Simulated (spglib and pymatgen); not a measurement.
# Rb(Ti$_{3}$Se$_{4}$)$_{2}$ in P-1

```cif
data_RbSe8Ti6
_chemical_formula_sum 'Rb1 Ti6 Se8'
_space_group_name_H-M_alt 'P-1'
_space_group_IT_number 2
_space_group_name_Hall '-P 1'
_cell_length_a 3.65883
_cell_length_b 9.92092
_cell_length_c 9.93236
_cell_angle_alpha 119.602
_cell_angle_beta 90.012
_cell_angle_gamma 90.014
loop_
_atom_site_label
_atom_site_type_symbol
_atom_site_symmetry_multiplicity
_atom_site_Wyckoff_symbol
_atom_site_fract_x
_atom_site_fract_y
_atom_site_fract_z
_atom_site_occupancy
Rb1 Rb 1 d 0.50000 0.00000 0.00000 1
Ti1 Ti 2 i 0.25153 0.12890 0.63771 1
Ti2 Ti 2 i 0.74836 0.48925 0.12944 1
Ti3 Ti 2 i 0.25106 0.36196 0.49119 1
Se1 Se 2 i 0.24954 0.66704 0.33395 1
Se2 Se 2 i 0.75374 0.69669 0.04828 1
Se3 Se 2 i 0.75263 0.35064 0.30362 1
Se4 Se 2 i 0.24646 0.04755 0.35108 1
```

### Question
Do the factor-group analysis of the Γ-point phonons.

### Answer
Point group -1, 15 atoms in the primitive cell, 45 modes. Γ = 21Ag + 24Au. Acoustic: 3Au. IR active: 21Au. Raman active: 21Ag. Silent: none. (Labels as in phonopy's character tables, standard setting.)

Coordinates from mp-1219673 of the Materials Project (computed, not measured). Analysis: spglib and pymatgen, 0.01 Å.
